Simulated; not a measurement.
A geometry optimisation was started from the structure below. [Al(Me)3]+, reference geometry (rough parent molecule geometry).

```xyz
13

Al    -0.0080     0.0022     0.0039
C     -1.4009    -1.4198    -0.1546
H     -1.1353    -2.1802    -0.8964
H     -2.3739    -1.0209    -0.4616
H     -1.5584    -1.9575     0.7867
C     -0.1679     1.6914    -1.0487
H      0.6170     1.7824    -1.8069
H     -0.0843     2.5866    -0.4229
H     -1.1232     1.7637    -1.5797
C      1.5608    -0.2684     1.2087
H      1.9816     0.6788     1.5633
H      2.3803    -0.7982     0.7118
H      1.3121    -0.8601     2.0964
```
Charge +1, spin multiplicity 2.

What does the optimisation end at, by PBE0/def2-TZVP, unrestricted?

After 41 energy evaluations the energy has fallen by 17.9 kcal/mol and the intended bonds are there, in a shape that is planar with angles of 105°, 106° and 150°. The end point (C1): minimum.

Final distances Al1–C2 1.923 Å, Al1–C6 1.926 Å, Al1–C10 2.269 Å; angles at Al1 105, 106, 150°.

At the end point <S²> = 0.76. Bonds are judged by distance (1.2 times the sum of covalent radii, 1.32 for bridging hydrogen, 1.5 where pieces are held stiffly; atoms across a flat four-ring of two O, N, S or halogen bridges, and doubly bridged s-block atoms, are not joined).

The first relaxation and Hessian took about 13 core-minutes (a rough figure).
